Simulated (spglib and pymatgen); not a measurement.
# Gd2MgSi2: one structure

```cif
data_Gd4Mg2Si4
_chemical_formula_sum 'Gd4 Mg2 Si4'
_space_group_name_H-M_alt 'P4/mbm'
_space_group_IT_number 127
_space_group_name_Hall '-P 4 2ab'
_cell_length_a 7.23711
_cell_length_b 7.23711
_cell_length_c 4.25494
_cell_angle_alpha 90.000
_cell_angle_beta 90.000
_cell_angle_gamma 90.000
loop_
_atom_site_label
_atom_site_type_symbol
_atom_site_symmetry_multiplicity
_atom_site_Wyckoff_symbol
_atom_site_fract_x
_atom_site_fract_y
_atom_site_fract_z
_atom_site_occupancy
Gd1 Gd 4 h 0.32154 0.17846 0.50000 1
Mg1 Mg 2 a 0.00000 0.00000 0.00000 1
Si1 Si 4 g 0.11675 0.38325 0.00000 1
```

### Question
List the strongest reflections for Cu Kα radiation (λ = 1.54184 Å).

### Answer
Simulated powder pattern, Cu Kα, λ = 1.54184 Å (kinematic, ideal powder, no thermal factors, no anomalous dispersion; the 30 strongest lines at most, above 1 %, up to 2θ = 90°):

```json
[
 {"2θ (°)": "17.33", "I/Imax (%)": "9.1", "hkl": "(110)"},
 {"2θ (°)": "20.88", "I/Imax (%)": "33", "hkl": "(001)"},
 {"2θ (°)": "24.60", "I/Imax (%)": "24", "hkl": "(200)"},
 {"2θ (°)": "27.56", "I/Imax (%)": "44", "hkl": "(210)"},
 {"2θ (°)": "32.48", "I/Imax (%)": "46", "hkl": "(201)"},
 {"2θ (°)": "34.83", "I/Imax (%)": "100", "hkl": "(211)"},
 {"2θ (°)": "35.07", "I/Imax (%)": "8.0", "hkl": "(220)"},
 {"2θ (°)": "39.37", "I/Imax (%)": "18", "hkl": "(310)"},
 {"2θ (°)": "41.17", "I/Imax (%)": "4.2", "hkl": "(221)"},
 {"2θ (°)": "42.49", "I/Imax (%)": "17", "hkl": "(002)"},
 {"2θ (°)": "44.98", "I/Imax (%)": "5.0", "hkl": "(311)"},
 {"2θ (°)": "49.71", "I/Imax (%)": "7.3", "hkl": "(202)"},
 {"2θ (°)": "51.40", "I/Imax (%)": "17", "hkl": "(212)"},
 {"2θ (°)": "52.11", "I/Imax (%)": "19", "hkl": "(410)"},
 {"2θ (°)": "53.74", "I/Imax (%)": "9.2", "hkl": "(330)"},
 {"2θ (°)": "56.73", "I/Imax (%)": "26", "hkl": "(411)"},
 {"2θ (°)": "58.27", "I/Imax (%)": "16", "hkl": "(331)"},
 {"2θ (°)": "59.31", "I/Imax (%)": "11", "hkl": "(312)"},
 {"2θ (°)": "69.42", "I/Imax (%)": "16", "hkl": "(412)"},
 {"2θ (°)": "69.86", "I/Imax (%)": "5.4", "hkl": "(511)"},
 {"2θ (°)": "70.80", "I/Imax (%)": "8.1", "hkl": "(332)"},
 {"2θ (°)": "71.44", "I/Imax (%)": "4.7", "hkl": "(203)"},
 {"2θ (°)": "72.80", "I/Imax (%)": "12", "hkl": "(213)"},
 {"2θ (°)": "73.97", "I/Imax (%)": "5.5", "hkl": "(521)"},
 {"2θ (°)": "76.80", "I/Imax (%)": "4.1", "hkl": "(530)"},
 {"2θ (°)": "80.63", "I/Imax (%)": "7.9", "hkl": "(531)"},
 {"2θ (°)": "83.26", "I/Imax (%)": "4.7", "hkl": "(601)"},
 {"2θ (°)": "88.48", "I/Imax (%)": "4.3", "hkl": "(621)"},
 {"2θ (°)": "88.66", "I/Imax (%)": "7.8", "hkl": "(413)"},
 {"2θ (°)": "89.96", "I/Imax (%)": "4.8", "hkl": "(333)"}
]
```

The structure is the DFT-relaxed one (GGA, GGA+U or r2SCAN) of Materials Project entry mp-1205813. By spglib and pymatgen, symprec 0.01 Å.
